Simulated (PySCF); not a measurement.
PySCF input for FSi, SMILES F[Si] (connectivity only; charge and spin as stated), neutral, multiplicity 2, PBE/def2-TZVPD. The structure is a stationary point at B3LYP-D3(BJ)/def2-TZVPD.

```python
import numpy as np
from pyscf import gto, scf, dft, lo
from pyscf.data import radii
from pyscf.prop.polarizability import uks as pol

mol = gto.M(
    atom='''
    Si    0.00000000    0.00000000   -0.63383955
    F     0.00000000    0.00000000    0.98597264
    ''',
    basis='def2-TZVPD',
    charge=0,
    spin=1,
    max_memory=1600,
    verbose=4,
)
mf = dft.UKS(mol, xc='pbe').density_fit(auxbasis='def2-universal-jkfit')
mf.grids.level = 3
mf.conv_tol = 1e-10
mf.max_cycle = 100
mf.kernel()
fine, coarse = mf.grids, dft.Grids(mol).set(level=1).build(with_non0tab=True)
for _ in range(3):  # follow internal instabilities
    mf.grids = coarse
    mo, _, stable, _ = mf.stability(return_status=True, nroots=4)
    mf.grids = fine
    if stable:
        break
    mf.kernel(mf.make_rdm1(mo, mf.mo_occ))
mf.analyze()

# [left out here: the lines that compute and print the populations, bond orders and multipoles]
```

Log of the run:

```
PySCF version 2.14.0

[INPUT] verbose = 4
[INPUT] num. atoms = 2
[INPUT] num. electrons = 23
[INPUT] charge = 0
[INPUT] spin (= nelec alpha-beta = 2S) = 1
[INPUT] symmetry False subgroup None
[INPUT] Mole.unit = angstrom
[INPUT] Symbol           X                Y                Z      unit          X                Y                Z       unit  Magmom
[INPUT]  1 Si     0.000000000000   0.000000000000  -0.633839550000 AA    0.000000000000   0.000000000000  -1.197783156418 Bohr   0.0
[INPUT]  2 F      0.000000000000   0.000000000000   0.985972640000 AA    0.000000000000   0.000000000000   1.863218255914 Bohr   0.0

nuclear repulsion = 41.1629996289385
number of shells = 29
number of NR pGTOs = 124
number of NR cGTOs = 83
basis = def2-TZVPD
ecp = {}


[settings echo left out]
init E= -389.160478064272

WARN: alpha nocc = 12  HOMO -0.117074602912207 >= LUMO -0.117074602912193

  beta  nocc = 11  HOMO = -0.315705477482737  LUMO = -0.117074602912196

WARN: HOMO -0.117074602912207 >= LUMO -0.117074602912196

cycle= 1 E= -389.063926077352  delta_E= 0.0966  |g|= 0.426  |ddm|= 0.833
  alpha nocc = 12  HOMO = -0.131903797199316  LUMO = -0.0906477606967417
  beta  nocc = 11  HOMO = -0.244208932925017  LUMO = -0.117428779271787
  HOMO = -0.131903797199  LUMO = -0.117428779272  gap/eV = 0.39389
cycle= 2 E= -388.325270492031  delta_E= 0.739  |g|= 1.51  |ddm|= 0.815
  alpha nocc = 12  HOMO = -0.144710501243542  LUMO = -0.093935411467079
  beta  nocc = 11  HOMO = -0.307266810444972  LUMO = -0.125015678911663
  HOMO = -0.144710501244  LUMO = -0.125015678912  gap/eV = 0.53592
cycle= 3 E= -389.124186184221  delta_E= -0.799  |g|= 0.036  |ddm|= 0.64
  alpha nocc = 12  HOMO = -0.145226930162605  LUMO = -0.0895940764679183
  beta  nocc = 11  HOMO = -0.306284387804482  LUMO = -0.124359705787276
  HOMO = -0.145226930163  LUMO = -0.124359705787  gap/eV = 0.56783
cycle= 4 E= -389.124513961529  delta_E= -0.000328  |g|= 0.0293  |ddm|= 0.0626
[...]
MO #33  energy= 0.474457244123949  | 0.47882547657437   occ= 0 | 0
MO #34  energy= 0.476257908101171  | 0.481731974398332  occ= 0 | 0
MO #35  energy= 0.477328372062037  | 0.492286659703203  occ= 0 | 0
MO #36  energy= 0.586062668334547  | 0.586848464302984  occ= 0 | 0
MO #37  energy= 0.586536395989152  | 0.590808469433236  occ= 0 | 0
MO #38  energy= 0.636170027982193  | 0.64128032835686   occ= 0 | 0
MO #39  energy= 0.771819418013927  | 0.773919055324566  occ= 0 | 0
MO #40  energy= 0.773106941253279  | 0.789816020157028  occ= 0 | 0
MO #41  energy= 0.921234853405405  | 0.941853496569524  occ= 0 | 0
MO #42  energy= 0.923038889004271  | 0.972810618426415  occ= 0 | 0
MO #43  energy= 0.935663981154222  | 0.972848728892718  occ= 0 | 0
MO #44  energy= 0.96695955353279   | 0.990698315656966  occ= 0 | 0
MO #45  energy= 0.970805116910785  | 0.996286024760172  occ= 0 | 0
MO #46  energy= 0.988873379717346  | 0.998539129016266  occ= 0 | 0
MO #47  energy= 0.989953346677657  | 1.01101813118853   occ= 0 | 0
MO #48  energy= 1.02638450893569   | 1.02860891575539   occ= 0 | 0
MO #49  energy= 1.04708010030622   | 1.07616688862202   occ= 0 | 0
MO #50  energy= 1.05136394110699   | 1.07708228771394   occ= 0 | 0
MO #51  energy= 1.11064667940666   | 1.12181150563766   occ= 0 | 0
MO #52  energy= 1.13801915578638   | 1.15351810183951   occ= 0 | 0
MO #53  energy= 1.14483923317212   | 1.18555054222941   occ= 0 | 0
MO #54  energy= 1.33835422964344   | 1.35038514811727   occ= 0 | 0
MO #55  energy= 1.39420545164708   | 1.39843196122444   occ= 0 | 0
MO #56  energy= 1.39697155663716   | 1.42207776671344   occ= 0 | 0
MO #57  energy= 1.55120754110185   | 1.55723168526006   occ= 0 | 0
MO #58  energy= 2.13692349685327   | 2.13996446159594   occ= 0 | 0
MO #59  energy= 2.13706415574164   | 2.1399853502115    occ= 0 | 0
MO #60  energy= 2.33681435567211   | 2.33765132123421   occ= 0 | 0
MO #61  energy= 2.33808432461549   | 2.34798746917311   occ= 0 | 0
MO #62  energy= 2.59728929164704   | 2.59901493073104   occ= 0 | 0
MO #63  energy= 3.19829108865224   | 3.19928928409962   occ= 0 | 0
MO #64  energy= 3.19996651637738   | 3.20788351475516   occ= 0 | 0
MO #65  energy= 3.66181430471362   | 3.66426661824001   occ= 0 | 0
MO #66  energy= 4.01541489789745   | 4.01952659448463   occ= 0 | 0
MO #67  energy= 5.89358843735201   | 5.89843536300792   occ= 0 | 0
MO #68  energy= 5.89642104855953   | 5.92306257114083   occ= 0 | 0
MO #69  energy= 6.09655319550205   | 6.10105929782384   occ= 0 | 0
MO #70  energy= 6.70445358963981   | 6.70892782481135   occ= 0 | 0
MO #71  energy= 6.70445541003437   | 6.70892997103518   occ= 0 | 0
MO #72  energy= 6.71882799911707   | 6.72188634400462   occ= 0 | 0
MO #73  energy= 6.71889518040598   | 6.72191925244833   occ= 0 | 0
MO #74  energy= 6.80656928947202   | 6.80684616264039   occ= 0 | 0
MO #75  energy= 6.80880059590098   | 6.81336797263784   occ= 0 | 0
MO #76  energy= 6.97242825920831   | 6.97539706078074   occ= 0 | 0
MO #77  energy= 8.25606238592766   | 8.26304932543452   occ= 0 | 0
MO #78  energy= 8.25615179841057   | 8.26318071150964   occ= 0 | 0
MO #79  energy= 8.3823754872783    | 8.38308382770396   occ= 0 | 0
MO #80  energy= 8.38283970837195   | 8.3907394784512    occ= 0 | 0
MO #81  energy= 8.53433342176014   | 8.53774407547771   occ= 0 | 0
MO #82  energy= 10.4279648456816   | 10.4361794278683   occ= 0 | 0
MO #83  energy= 56.5544136805397   | 56.5565521754419   occ= 0 | 0

To work with the spin densities directly, `use mulliken_meta_spin()` only printing them here.

 ** Mulliken spin pop alpha/beta on meta-lowdin orthogonal AOs **
 ** Mulliken Spin Density (per AO)  **
spin_pop of  0 Si 1s       -0.00000
spin_pop of  0 Si 2s        0.00000
spin_pop of  0 Si 3s        0.01138
spin_pop of  0 Si 4s        0.00014
spin_pop of  0 Si 5s       -0.00003
spin_pop of  0 Si 6s        0.00001
spin_pop of  0 Si 2px       0.00002
spin_pop of  0 Si 2py       0.00001
spin_pop of  0 Si 2pz      -0.00000
spin_pop of  0 Si 3px       0.65817
spin_pop of  0 Si 3py       0.27942
spin_pop of  0 Si 3pz      -0.01202
spin_pop of  0 Si 4px       0.00272
spin_pop of  0 Si 4py       0.00116
spin_pop of  0 Si 4pz      -0.00004
spin_pop of  0 Si 5px       0.00006
spin_pop of  0 Si 5py       0.00002
spin_pop of  0 Si 5pz       0.00001
spin_pop of  0 Si 6px       0.00004
spin_pop of  0 Si 6py       0.00002
spin_pop of  0 Si 6pz      -0.00000
spin_pop of  0 Si 3dxy     -0.00158
spin_pop of  0 Si 3dyz      0.00167
spin_pop of  0 Si 3dz^2     0.00235
spin_pop of  0 Si 3dxz      0.00388
spin_pop of  0 Si 3dx2-y2   -0.00031
spin_pop of  0 Si 4dxy     -0.00000
spin_pop of  0 Si 4dyz      0.00030
spin_pop of  0 Si 4dz^2    -0.00007
spin_pop of  0 Si 4dxz      0.00072
spin_pop of  0 Si 4dx2-y2   -0.00000
spin_pop of  0 Si 5dxy      0.00000
spin_pop of  0 Si 5dyz      0.00011
spin_pop of  0 Si 5dz^2     0.00001
spin_pop of  0 Si 5dxz      0.00027
spin_pop of  0 Si 5dx2-y2    0.00000
spin_pop of  0 Si 4f-3     -0.00001
spin_pop of  0 Si 4f-2     -0.00005
spin_pop of  0 Si 4f-1     -0.00005
spin_pop of  0 Si 4f+0      0.00002
spin_pop of  0 Si 4f+1     -0.00004
spin_pop of  0 Si 4f+2     -0.00001
spin_pop of  0 Si 4f+3     -0.00001
spin_pop of  1 F 1s       -0.00000
spin_pop of  1 F 2s        0.00127
spin_pop of  1 F 3s        0.00013
spin_pop of  1 F 4s       -0.00004
spin_pop of  1 F 5s        0.00009
spin_pop of  1 F 6s        0.00007
spin_pop of  1 F 2px       0.03560
spin_pop of  1 F 2py       0.01279
spin_pop of  1 F 2pz      -0.00148
spin_pop of  1 F 3px       0.00141
spin_pop of  1 F 3py       0.00057
spin_pop of  1 F 3pz      -0.00002
spin_pop of  1 F 4px       0.00016
spin_pop of  1 F 4py       0.00006
spin_pop of  1 F 4pz       0.00015
spin_pop of  1 F 5px       0.00060
spin_pop of  1 F 5py       0.00025
spin_pop of  1 F 5pz       0.00002
spin_pop of  1 F 3dxy     -0.00000
spin_pop of  1 F 3dyz     -0.00001
spin_pop of  1 F 3dz^2     0.00001
spin_pop of  1 F 3dxz     -0.00001
spin_pop of  1 F 3dx2-y2   -0.00000
spin_pop of  1 F 4dxy     -0.00001
spin_pop of  1 F 4dyz      0.00003
spin_pop of  1 F 4dz^2     0.00001
spin_pop of  1 F 4dxz      0.00007
spin_pop of  1 F 4dx2-y2   -0.00000
spin_pop of  1 F 5dxy     -0.00002
spin_pop of  1 F 5dyz      0.00001
spin_pop of  1 F 5dz^2     0.00003
spin_pop of  1 F 5dxz      0.00002
spin_pop of  1 F 5dx2-y2   -0.00000
spin_pop of  1 F 4f-3     -0.00000
spin_pop of  1 F 4f-2     -0.00000
spin_pop of  1 F 4f-1      0.00000
spin_pop of  1 F 4f+0     -0.00000
spin_pop of  1 F 4f+1      0.00000
spin_pop of  1 F 4f+2     -0.00000
spin_pop of  1 F 4f+3     -0.00000
 ** Mulliken Spin Density (per atom)  **
spin density of  0 Si =      0.94825
spin density of  1 F =      0.05175
 ** Mulliken pop alpha/beta on meta-lowdin orthogonal AOs **
 ** Mulliken pop       alpha | beta **
pop of  0 Si 1s        0.99999 | 0.99999
pop of  0 Si 2s        0.99978 | 0.99978
pop of  0 Si 3s        0.93782 | 0.92644
pop of  0 Si 4s        0.00442 | 0.00429
pop of  0 Si 5s        0.00033 | 0.00037
pop of  0 Si 6s        0.00010 | 0.00010
pop of  0 Si 2px       0.99990 | 0.99989
pop of  0 Si 2py       0.99988 | 0.99988
pop of  0 Si 2pz       0.99990 | 0.99990
pop of  0 Si 3px       0.71807 | 0.05990
pop of  0 Si 3py       0.34320 | 0.06378
pop of  0 Si 3pz       0.21731 | 0.22933
pop of  0 Si 4px       0.00373 | 0.00102
pop of  0 Si 4py       0.00226 | 0.00110
pop of  0 Si 4pz       0.00364 | 0.00368
pop of  0 Si 5px       0.00010 | 0.00004
pop of  0 Si 5py       0.00006 | 0.00004
pop of  0 Si 5pz       0.00106 | 0.00105
pop of  0 Si 6px       0.00005 | 0.00001
pop of  0 Si 6py       0.00002 | 0.00001
pop of  0 Si 6pz       0.00010 | 0.00010
pop of  0 Si 3dxy      0.00012 | 0.00171
pop of  0 Si 3dyz      0.00610 | 0.00443
pop of  0 Si 3dz^2     0.00579 | 0.00344
pop of  0 Si 3dxz      0.00821 | 0.00434
pop of  0 Si 3dx2-y2    0.00002 | 0.00034
pop of  0 Si 4dxy      0.00000 | 0.00001
pop of  0 Si 4dyz      0.00062 | 0.00031
pop of  0 Si 4dz^2     0.00048 | 0.00055
pop of  0 Si 4dxz      0.00102 | 0.00030
pop of  0 Si 4dx2-y2    0.00000 | 0.00000
pop of  0 Si 5dxy      0.00000 | 0.00000
pop of  0 Si 5dyz      0.00018 | 0.00006
pop of  0 Si 5dz^2     0.00052 | 0.00051
pop of  0 Si 5dxz      0.00034 | 0.00006
pop of  0 Si 5dx2-y2    0.00000 | 0.00000
pop of  0 Si 4f-3      0.00000 | 0.00001
pop of  0 Si 4f-2      0.00000 | 0.00005
pop of  0 Si 4f-1      0.00035 | 0.00040
pop of  0 Si 4f+0      0.00012 | 0.00009
pop of  0 Si 4f+1      0.00038 | 0.00043
pop of  0 Si 4f+2      0.00000 | 0.00001
pop of  0 Si 4f+3      0.00000 | 0.00001
pop of  1 F 1s        0.99998 | 0.99998
pop of  1 F 2s        0.92572 | 0.92445
pop of  1 F 3s        0.00090 | 0.00077
pop of  1 F 4s        0.00085 | 0.00089
pop of  1 F 5s        0.00103 | 0.00094
pop of  1 F 6s        0.00057 | 0.00049
pop of  1 F 2px       0.96703 | 0.93143
pop of  1 F 2py       0.94015 | 0.92737
pop of  1 F 2pz       0.89425 | 0.89573
pop of  1 F 3px       0.00172 | 0.00031
pop of  1 F 3py       0.00085 | 0.00028
pop of  1 F 3pz       0.00028 | 0.00030
pop of  1 F 4px       0.00041 | 0.00025
pop of  1 F 4py       0.00032 | 0.00026
pop of  1 F 4pz       0.00086 | 0.00070
pop of  1 F 5px       0.00111 | 0.00051
pop of  1 F 5py       0.00076 | 0.00052
pop of  1 F 5pz       0.00026 | 0.00024
pop of  1 F 3dxy      0.00000 | 0.00001
pop of  1 F 3dyz      0.00111 | 0.00113
pop of  1 F 3dz^2     0.00263 | 0.00261
pop of  1 F 3dxz      0.00109 | 0.00110
pop of  1 F 3dx2-y2    0.00000 | 0.00000
pop of  1 F 4dxy      0.00000 | 0.00001
pop of  1 F 4dyz      0.00040 | 0.00037
pop of  1 F 4dz^2     0.00098 | 0.00097
pop of  1 F 4dxz      0.00043 | 0.00035
pop of  1 F 4dx2-y2    0.00000 | 0.00000
pop of  1 F 5dxy      0.00000 | 0.00003
pop of  1 F 5dyz      0.00003 | 0.00003
pop of  1 F 5dz^2     0.00009 | 0.00005
pop of  1 F 5dxz      0.00004 | 0.00002
pop of  1 F 5dx2-y2    0.00000 | 0.00000
pop of  1 F 4f-3      0.00000 | 0.00000
pop of  1 F 4f-2      0.00000 | 0.00000
pop of  1 F 4f-1      0.00003 | 0.00003
pop of  1 F 4f+0      0.00009 | 0.00009
pop of  1 F 4f+1      0.00003 | 0.00003
pop of  1 F 4f+2      0.00000 | 0.00000
pop of  1 F 4f+3      0.00000 | 0.00000
In total            12.00000 | 11.00000
 [note: PySCF takes these on meta-Lowdin orbitals]
 ** Mulliken atomic charges   ( Nelec_alpha | Nelec_beta ) **
charge of  0Si =      0.43624  (     7.25600      6.30775 )
charge of  1F =     -0.43624  (     4.74400      4.69225 )
Dipole moment(X, Y, Z, Debye): -0.00000, -0.00000, -0.78024
Mulliken charges [ 0.176 -0.176] spin [0.9864 0.0136]
lowdin charges [ 0.4885 -0.4885] spin [0.8267 0.1733]
meta_lowdin charges [ 0.4362 -0.4362] spin [0.9483 0.0517]
bond order Si1-F2: Mayer 1.100, Wiberg (Lowdin) 2.671
dipole / D [-0.     -0.     -0.7802] traceless quadrupole (Buckingham) / D A [[-0.5832  2.9641  0.    ]
 [ 2.9641  2.0609  0.    ]
 [ 0.      0.     -1.4777]]
ESP charges [ 0.1184 -0.1184]
Isotropic polarizability 35.5911863233
Polarizability anisotropy 5.08938801961
```

Self-consistency was reached.

Cost: very roughly 9 core-seconds.
